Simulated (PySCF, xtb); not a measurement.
2,3-dichlorobuta-1,3-diene (C4H4Cl2), SMILES C=C(Cl)C(=C)Cl.

Geometry: B3LYP-D3(BJ)/def2-SVP. Other conformers were not sampled.

Calculation: IEF-PCM-M06-2X/def2-SVP (PySCF).

The values are the electrostatic part of the solvation free energy, E(continuum) − E(gas) at the gas-phase geometry, in a cavity of scaled van der Waals radii (PySCF's table); cavitation and dispersion terms are not included. In vacuum the orbital gap is 7.76 eV. The dipole moment in vacuum is 0.00 D.

Computed values in water (ε = 78.36), tetrahydrofuran (ε = 7.43), dimethylsulfoxide (ε = 46.83):
```csv
solvent,ε,ΔG(elec) (kcal/mol),dipole (D),gap (eV)
water,78.36,-2.2,0.00,7.79
tetrahydrofuran,7.43,-1.8,0.00,7.78
dimethylsulfoxide,46.83,-2.2,0.00,7.79
```

For comparison, GFN2-xTB/ALPB(water) (xtb, at the GFN2-xTB geometry, all terms of that model) gives -1.9 kcal/mol.
